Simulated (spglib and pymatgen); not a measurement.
Space group C2/m (No. 12); a = 13.7790 Å, b = 7.8536 Å, c = 23.3237 Å, α = γ = 90.00°, β = 98.64°

```json
[
 {"atom": "Ga", "site": "4i", "symmetry": "m", "x": "0.3613", "y": "0.0000", "z": "0.1096"},
 {"atom": "Ga", "site": "4i", "symmetry": "m", "x": "0.2408", "y": "0.0000", "z": "0.6140"},
 {"atom": "Hg", "site": "4i", "symmetry": "m", "x": "0.0317", "y": "0.0000", "z": "0.1164"},
 {"atom": "Hg", "site": "4i", "symmetry": "m", "x": "0.2335", "y": "0.0000", "z": "0.2830"},
 {"atom": "Hg", "site": "4i", "symmetry": "m", "x": "0.4708", "y": "0.0000", "z": "0.4427"},
 {"atom": "Hg", "site": "8j", "symmetry": "1", "x": "0.0160", "y": "0.2510", "z": "0.7208"},
 {"atom": "Hg", "site": "2a", "symmetry": "2/m", "x": "0.0000", "y": "0.0000", "z": "0.0000"},
 {"atom": "As", "site": "4i", "symmetry": "m", "x": "0.0571", "y": "0.0000", "z": "0.2314"},
 {"atom": "As", "site": "4i", "symmetry": "m", "x": "0.4136", "y": "0.0000", "z": "0.3301"},
 {"atom": "Br", "site": "8j", "symmetry": "1", "x": "0.2914", "y": "0.2421", "z": "0.1492"},
 {"atom": "Br", "site": "4i", "symmetry": "m", "x": "0.0714", "y": "0.0000", "z": "0.5793"},
 {"atom": "Br", "site": "4i", "symmetry": "m", "x": "0.0311", "y": "0.5000", "z": "0.1489"},
 {"atom": "Br", "site": "8j", "symmetry": "1", "x": "0.1821", "y": "0.2520", "z": "0.4151"},
 {"atom": "Br", "site": "4i", "symmetry": "m", "x": "0.2625", "y": "0.0000", "z": "0.7167"},
 {"atom": "Br", "site": "4i", "symmetry": "m", "x": "0.3370", "y": "0.0000", "z": "0.0091"}
]
```

Which reflections appear in the electron diffraction pattern down [210]?

one of each Friedel pair, out to 0.48 1/Å (kinematic intensities, thin crystal, no double diffraction; above 0.5 % of the strongest):

| hkl | g (1/Å) | d (Å) | I (%) |
|---|---|---|---|
| 001 | 0.043 | 23.059 | 0.6 |
| 002 | 0.087 | 11.530 | 7.2 |
| 003 | 0.130 | 7.686 | 1.1 |
| 005 | 0.217 | 4.612 | 1.7 |
| 006 | 0.260 | 3.843 | 6.2 |
| 007 | 0.304 | 3.294 | 100 |
| 008 | 0.347 | 2.882 | 2.9 |
| 0 0 10 | 0.434 | 2.306 | 1.6 |
| 0 0 11 | 0.477 | 2.096 | 1.0 |

Structure: Materials Project mp-669455, relaxed with DFT. By spglib and pymatgen, symprec 0.01 Å.
